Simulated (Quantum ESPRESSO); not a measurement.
**Input and output of a self-consistent single point for Mg3Si (P1, 4 atoms in the cell) (Quantum ESPRESSO)**

Computed with LDA (PZ), GBRV 1.5 ultrasoft (LDA) pseudopotentials (plane waves; Quantum ESPRESSO 7.5).

Input as run:

```fortran
&CONTROL
  calculation = 'scf'
  prefix = 'scf'
  outdir = './tmp/'
  pseudo_dir = './'
  verbosity = 'high'
  tprnfor = .true.
  tstress = .true.
/
&SYSTEM
  ibrav = 0
  nat = 4
  ntyp = 2
  ecutwfc = 40
  ecutrho = 200
  occupations = 'smearing'
  smearing = 'gaussian'
  degauss = 0.0036749
/
&ELECTRONS
  conv_thr = 1.0d-10
/
ATOMIC_SPECIES
Mg    24.3050  mg_lda_v1.4.uspp.F.UPF
Si    28.0850  si_lda_v1.uspp.F.UPF
ATOMIC_POSITIONS {crystal}
Mg    0.0078030000    0.0120580000    0.6582310000
Mg   -0.0279550000    0.4745350000    0.3302020000
Mg    0.4793310000    0.5068150000    0.8543670000
Si    0.5408210000    0.0065930000    0.1572100000
K_POINTS {automatic}
9 6 5  0 0 0
CELL_PARAMETERS {angstrom}
   3.1272500000     0.0000000000     0.0000000000
   0.0000000000     4.9351900000     0.0000000000
   0.0000000000     0.0000000000     5.1963400000
```

The program printed (abridged):

```
     G-vector sticks info
     --------------------
     sticks:   dense  smooth     PW     G-vecs:    dense   smooth      PW
     Sum         875     703    217                25863    18493    3097

     bravais-lattice index     =            0
     lattice parameter (alat)  =       5.9096  a.u.
     unit-cell volume          =     541.2036 (a.u.)^3
     number of atoms/cell      =            4
     number of atomic types    =            2
     number of electrons       =        34.00
     number of Kohn-Sham states=           21
     kinetic-energy cutoff     =      40.0000  Ry
     charge density cutoff     =     200.0000  Ry
     scf convergence threshold =      1.0E-10
     mixing beta               =       0.7000
     number of iterations used =            8  plain     mixing
     Exchange-correlation= SLA  PZ   NOGX NOGC
                           (   1   1   0   0   0   0   0)

     crystal axes: (cart. coord. in units of alat)
               a(1) = (   1.000000   0.000000   0.000000 )
               a(2) = (   0.000000   1.578125   0.000000 )
               a(3) = (   0.000000   0.000000   1.661632 )

     reciprocal axes: (cart. coord. in units 2 pi/alat)
               b(1) = (  1.000000  0.000000  0.000000 )
               b(2) = (  0.000000  0.633664  0.000000 )
               b(3) = (  0.000000  0.000000  0.601818 )

     ./mg_lda_v1.4.uspp.F.UPF
     Pseudo is Ultrasoft, Zval = 10.0
     Using radial grid of  821 points,  7 beta functions with:
     Q(r) pseudized with  8 coefficients,  rinner =    1.200   1.200   1.200
                                                       1.200   1.200

     ./si_lda_v1.uspp.F.UPF
     Pseudo is Ultrasoft + core correction, Zval =  4.0
     Using radial grid of  899 points,  6 beta functions with:
     Q(r) pseudized with  8 coefficients,  rinner =    0.900   0.900   0.900
                                                       0.900   0.900

     atomic species   valence    mass     pseudopotential
     Mg               10.00    24.30500     Mg( 1.00)
     Si                4.00    28.08500     Si( 1.00)

     No symmetry found

   Cartesian axes

     site n.     atom                  positions (alat units)
         1        Mg     tau(   1) = (   0.0078030   0.0190290   1.0937380  )
         2        Mg     tau(   2) = (  -0.0279550   0.7488753   0.5486743  )
         3        Mg     tau(   3) = (   0.4793310   0.7998172   1.4196439  )
         4        Si     tau(   4) = (   0.5408210   0.0104046   0.2612252  )

   Crystallographic axes

     site n.     atom                  positions (cryst. coord.)
         1        Mg     tau(   1) = (  0.0078030  0.0120580  0.6582310  )
         2        Mg     tau(   2) = ( -0.0279550  0.4745350  0.3302020  )
         3        Mg     tau(   3) = (  0.4793310  0.5068150  0.8543670  )
         4        Si     tau(   4) = (  0.5408210  0.0065930  0.1572100  )

     number of k points=   136  Gaussian smearing, width (Ry)=  0.0037
                       cart. coord. in units 2pi/alat
        k(    1) = (   0.0000000   0.0000000   0.0000000), wk =   0.0074074
        k(    2) = (   0.0000000   0.0000000   0.1203636), wk =   0.0148148
        k(    3) = (   0.0000000   0.0000000   0.2407271), wk =   0.0148148
   [... 133 lines left out ...]

     Dense  grid:    25863 G-vectors     FFT dimensions: (  27,  45,  45)

     Smooth grid:    18493 G-vectors     FFT dimensions: (  24,  40,  40)

     Initial potential from superposition of free atoms

     starting charge      33.0988, renormalised to      34.0000

     Self-consistent Calculation

     iteration #  1     ecut=    40.00 Ry     beta= 0.70
     Davidson diagonalization with overlap

---- Real-time Memory Report at c_bands before calling an iterative solver
           156 MiB given to the printing process from OS
           127 MiB allocation reported by mallinfo(arena+hblkhd)
------------------
     ethr =  1.00E-02,  avg # of iterations =  6.0

     total energy              =    -384.58189953 Ry
     estimated scf accuracy    <       0.56342024 Ry

     iteration #  2     ecut=    40.00 Ry     beta= 0.70
     Davidson diagonalization with overlap

---- Real-time Memory Report at c_bands before calling an iterative solver
           243 MiB given to the printing process from OS
           137 MiB allocation reported by mallinfo(arena+hblkhd)
------------------
     ethr =  1.66E-03,  avg # of iterations =  2.2

     total energy              =    -384.66817757 Ry
     estimated scf accuracy    <       0.49807185 Ry

     iteration #  3     ecut=    40.00 Ry     beta= 0.70
     Davidson diagonalization with overlap

---- Real-time Memory Report at c_bands before calling an iterative solver
           244 MiB given to the printing process from OS
           138 MiB allocation reported by mallinfo(arena+hblkhd)
------------------
     ethr =  1.46E-03,  avg # of iterations =  2.0

     total energy              =    -384.77820571 Ry
     estimated scf accuracy    <       0.03883071 Ry

   [... 6 blocks of this kind left out ...]

     iteration # 10     ecut=    40.00 Ry     beta= 0.70
     Davidson diagonalization with overlap

---- Real-time Memory Report at c_bands before calling an iterative solver
           248 MiB given to the printing process from OS
           142 MiB allocation reported by mallinfo(arena+hblkhd)
------------------
     ethr =  1.22E-11,  avg # of iterations =  2.8

     total energy              =    -384.78599887 Ry
     estimated scf accuracy    <          2.2E-10 Ry

     iteration # 11     ecut=    40.00 Ry     beta= 0.70
     Davidson diagonalization with overlap

---- Real-time Memory Report at c_bands before calling an iterative solver
           248 MiB given to the printing process from OS
           142 MiB allocation reported by mallinfo(arena+hblkhd)
------------------
     ethr =  6.46E-13,  avg # of iterations =  2.6

     End of self-consistent calculation

          k = 0.0000 0.0000 0.0000 (  2291 PWs)   bands (ev):

   -68.9970 -68.9805 -68.8078 -36.4498 -36.4269 -36.4235 -36.4175 -36.4093
   -36.4078 -36.2476 -36.2437 -36.2332  -3.0569   2.4193   3.0243   3.3964
     4.6079   8.3854   9.1376   9.4325   9.6801

     occupation numbers
     1.0000   1.0000   1.0000   1.0000   1.0000   1.0000   1.0000   1.0000
     1.0000   1.0000   1.0000   1.0000   1.0000   1.0000   1.0000   1.0000
     1.0000   0.0000   0.0000   0.0000   0.0000

          k = 0.0000 0.0000 0.1204 (  2308 PWs)   bands (ev):

   -68.9970 -68.9805 -68.8079 -36.4497 -36.4267 -36.4234 -36.4171 -36.4093
   -36.4076 -36.2484 -36.2437 -36.2333  -2.9202   1.1953   3.5036   3.8428
     5.5264   7.1306   7.8416  10.3502  11.1251

     occupation numbers
     1.0000   1.0000   1.0000   1.0000   1.0000   1.0000   1.0000   1.0000
     1.0000   1.0000   1.0000   1.0000   1.0000   1.0000   1.0000   1.0000
     1.0000   0.0000   0.0000   0.0000   0.0000

   [... 134 blocks of this kind left out ...]

     the Fermi energy is     6.3528 ev

!    total energy              =    -384.78599887 Ry
     estimated scf accuracy    <          3.2E-11 Ry
     smearing contrib. (-TS)   =      -0.00024003 Ry
     internal energy E=F+TS    =    -384.78575884 Ry

     The total energy is F=E-TS. E is the sum of the following terms:
     one-electron contribution =    -315.87077498 Ry
     hartree contribution      =     153.73031955 Ry
     xc contribution           =     -53.51787714 Ry
     ewald contribution        =    -169.12742627 Ry

     convergence has been achieved in  11 iterations

     Forces acting on atoms (cartesian axes, Ry/au):

     atom    1 type  1   force =    -0.00086987   -0.01340413    0.00630967
     atom    2 type  1   force =     0.00254733    0.01546459    0.00240301
     atom    3 type  1   force =     0.00352483    0.00358832   -0.00811828
     atom    4 type  2   force =    -0.00520229   -0.00564878   -0.00059439

     Total force =     0.024944     Total SCF correction =     0.000036

          total   stress  (Ry/bohr**3)                   (kbar)     P=      -22.76
  -0.00019749   0.00001837  -0.00000439          -29.05        2.70       -0.65
   0.00001837  -0.00014543  -0.00006436            2.70      -21.39       -9.47
  -0.00000439  -0.00006436  -0.00012129           -0.65       -9.47      -17.84

   JOB DONE.
```

The run converged in 11 iterations.

The starting cell comes from a database of computed structures (which also holds hypothetical and non-ambient phases and stackings), without a prior relaxation at this level. Its atoms were displaced at random from the sites of space group no. 25.

Cost on one core of a shared machine: roughly 90 s.
